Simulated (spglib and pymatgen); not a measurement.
Input:

```yaml
crystal:
  lattice:
    - [-4.95197, 4.95197, 4.95197]
    - [4.95197, -4.95197, 4.95197]
    - [4.95197, 4.95197, -4.95197]
  atoms:
    - { symbol: Y, position: [0.62500, 0.75000, 0.37500] }
    - { symbol: Y, position: [0.25000, 0.12500, 0.87500] }
    - { symbol: Y, position: [0.87500, 0.25000, 0.12500] }
    - { symbol: Y, position: [0.75000, 0.37500, 0.62500] }
    - { symbol: Y, position: [0.37500, 0.62500, 0.75000] }
    - { symbol: Y, position: [0.12500, 0.87500, 0.25000] }
    - { symbol: Sb, position: [0.17380, 0.50000, 0.00000] }
    - { symbol: Sb, position: [0.50000, 0.00000, 0.67380] }
    - { symbol: Sb, position: [0.00000, 0.17380, 0.50000] }
    - { symbol: Sb, position: [0.82620, 0.82620, 0.82620] }
    - { symbol: Sb, position: [0.32620, 0.32620, 0.32620] }
    - { symbol: Sb, position: [0.00000, 0.67380, 0.50000] }
    - { symbol: Sb, position: [0.50000, 0.00000, 0.17380] }
    - { symbol: Sb, position: [0.67380, 0.50000, 0.00000] }
    - { symbol: Au, position: [0.37500, 0.25000, 0.62500] }
    - { symbol: Au, position: [0.75000, 0.87500, 0.12500] }
    - { symbol: Au, position: [0.12500, 0.75000, 0.87500] }
    - { symbol: Au, position: [0.25000, 0.62500, 0.37500] }
    - { symbol: Au, position: [0.62500, 0.37500, 0.25000] }
    - { symbol: Au, position: [0.87500, 0.12500, 0.75000] }
```

Question: What is the symmetry of this crystal? Give space group, standard cell and sites.

Answer: Cubic, point group -43m, Pearson symbol cI40; the primitive cell holds 20 atoms. Sites, in one of the equivalent choices of origin:

Space group I-43d (No. 220); a = b = c = 9.904 Å, α = β = γ = 90.00°

| atom | site | symmetry | x | y | z |
|---|---|---|---|---|---|
| Y | 12b | -4.. | 0.1250 | 0.5000 | 0.2500 |
| Sb | 16c | .3. | 0.1631 | 0.1631 | 0.1631 |
| Au | 12a | -4.. | 0.0000 | 0.2500 | 0.3750 |

The structure is the DFT-relaxed one (GGA, GGA+U or r2SCAN) of Materials Project entry mp-13654. (spglib and pymatgen; tolerance 0.01 Å.)
